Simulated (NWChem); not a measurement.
CH6FNOSi; SMILES [Si@H](F)(N)OC

```xyz
11

C      0.0510     2.0202     0.5295
O      0.2498     1.1147    -0.5522
Si     0.0525    -0.5125    -0.4595
N     -1.4304    -0.9031     0.3122
F      1.1725    -1.2241     0.4592
H      0.9805     2.1427     1.0980
H     -0.7384     1.6726     1.2058
H     -0.2355     2.9906     0.1128
H      0.2532    -0.9736    -1.8475
H     -1.5183    -1.7557     0.8500
H     -2.3202    -0.6022    -0.0638
```
Atoms are numbered in this order, from 1.

Program: NWChem. Pople sets run with spherical d functions. Medium grid unless said otherwise, to which SCAN and Minnesota functionals are sensitive. Geometry: optimised at B3LYP/6-31G* (spherical d). B3LYP is NWChem's, with the RPA form of VWN correlation. Total energies of different functionals are on different scales.

```tsv
level	energy (Ha)	highest occupied level (eV)	orbital gap (eV)	dipole (D)
B3LYP/6-31G*	-561.1443	-7.23	8.77	2.47
PBE/6-31G*	-560.6647	-5.97	6.88	2.43
N12/6-31G*	-560.9691	-5.87	6.92	2.51
M06-L/6-31G*	-561.0859	-6.36	7.95	2.49
PW91/6-31G*	-561.0059	-6.02	6.85	2.44
M06-2X/6-31G*	-560.9951	-8.99	11.65	2.49
revPBE/6-31G*	-560.9611	-5.93	6.94	2.42
CAM-B3LYP/6-31G*	-561.0352	-8.96	11.81	2.49
r2SCAN0/6-31G*	-560.9272	-7.81	10.04	2.54
KT2/6-31G*	-567.5319	-6.08	6.80	2.41
BLYP/6-31G*	-561.0427	-5.79	6.74	2.41
```
